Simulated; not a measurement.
Defect migration in alpha quartz: N-vacancy pair (N on one host O site, one O site vacant), charge state +1. Method: PBE, PAW (plane waves to 420 eV).

Settings of the input:

Input for a build of the program from before 0.2:
```yaml
basis:
  ecutwfc: 420
  ecutrho_ratio: 4
  xc_grid: 2
kpoints:
  mp_grid: { grid: [1, 1, 1] }
hamiltonian:
  xc: pbe
  dispersion: none
  pseudopotentials: { kind: paw }
total_charge: 1
scf:
  occupations: { method: fermi_dirac, width: 0.01 }
  n_bands: 205
  lower_state_search: "off"
neb:
  images: 5
  f_tol: 0.05
  max_iterations: 50
  parallel_images: "off"
  order_check: false
```

End of the output, shortened:

```
SCF 188 converged in 7 iterations: F = -41826.131856 eV  dr2 = 6.93e-8
SCF 189 converged in 8 iterations: F = -41824.963829 eV  dr2 = 5.24e-8
SCF 190 converged in 9 iterations: F = -41824.107512 eV  dr2 = 1.79e-8
SCF 191 converged in 7 iterations: F = -41824.767210 eV  dr2 = 7.74e-8
SCF 192 converged in 7 iterations: F = -41825.547714 eV  dr2 = 6.93e-8
NEB iter  38: max|band force component| = 3.731e-1 eV/Å  barrier→ = 2.3344 eV  barrier← = 2.3344 eV  CI = image 3  Δτ_max = 0.1446 Å  (38 SCF iters)
SCF 193 converged in 8 iterations: F = -41826.096626 eV  dr2 = 3.03e-8
SCF 194 converged in 9 iterations: F = -41824.876941 eV  dr2 = 8.62e-9
SCF 195 converged in 9 iterations: F = -41824.281443 eV  dr2 = 4.53e-8
SCF 196 converged in 9 iterations: F = -41824.660037 eV  dr2 = 7.53e-8
SCF 197 converged in 9 iterations: F = -41825.495525 eV  dr2 = 1.54e-8
NEB iter  39: max|band force component| = 5.932e-1 eV/Å  barrier→ = 2.1604 eV  barrier← = 2.1604 eV  CI = image 3  Δτ_max = 0.0731 Å  (44 SCF iters)
SCF 198 converged in 7 iterations: F = -41826.105118 eV  dr2 = 9.12e-9
SCF 199 converged in 7 iterations: F = -41824.898273 eV  dr2 = 6.82e-8
SCF 200 converged in 9 iterations: F = -41824.223643 eV  dr2 = 1.42e-8
Free energy (F): -41824.223643 eV
Harris-Foulkes:  -41824.223643 eV  (|F-HF|=1.14e-8)
Internal energy: -41824.223643 eV  (E = F + TS)
E sigma→0 (E₀):  -41824.223643 eV
Fermi energy:    4.753322 eV
  max |Σ_I F_I| component: 3.61e-5 eV/Å
  band table: 205 bands, the self-consistency loop's own, not solved further and not probed for missing levels
```

Problem. The run ended here. Did the program accept it as a result?

Solution. The run hit its time limit unfinished.
